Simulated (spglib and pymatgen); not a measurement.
```cif
data_Nb6S8Tl
_chemical_formula_sum 'Nb6 Tl1 S8'
_space_group_name_H-M_alt 'P-6'
_space_group_IT_number 174
_space_group_name_Hall 'P -6'
_cell_length_a 9.75236
_cell_length_b 9.75236
_cell_length_c 3.39775
_cell_angle_alpha 90.000
_cell_angle_beta 90.000
_cell_angle_gamma 120.000
loop_
_atom_site_label
_atom_site_type_symbol
_atom_site_symmetry_multiplicity
_atom_site_Wyckoff_symbol
_atom_site_fract_x
_atom_site_fract_y
_atom_site_fract_z
_atom_site_occupancy
Nb1 Nb 3 j 0.04129 0.22370 0.00000 1
Nb2 Nb 3 k 0.28866 0.44293 0.50000 1
Tl1 Tl 1 e 0.66667 0.33333 0.00000 1
S1 S 3 j 0.31826 0.27502 0.00000 1
S2 S 3 k 0.01076 0.39192 0.50000 1
S3 S 1 c 0.33333 0.66667 0.00000 1
S4 S 1 b 0.00000 0.00000 0.50000 1
```

Which tensor components does the point group allow?


| Quantity | Result |
|---|---|
| Point group | -6 |
| Centre of inversion | no |
| Chiral (Sohncke) group | no |
| Spontaneous polarisation | forbidden |
| Dielectric tensor | 2 independent; non-zero ε11, ε22, ε33 |
| Piezoelectric tensor | 2 independent; non-zero d11, d12, d16, d21, d22, d26 |
| Elastic tensor | 5 independent; non-zero C11, C12, C13, C22, C23, C33, C44, C55, C66 |

(Cartesian frame: a along x, b in the xy plane; Voigt indices.)

The structure is the DFT-relaxed one (GGA, GGA+U or r2SCAN) of Materials Project entry mp-1220483. Analysis: spglib and pymatgen, 0.01 Å.
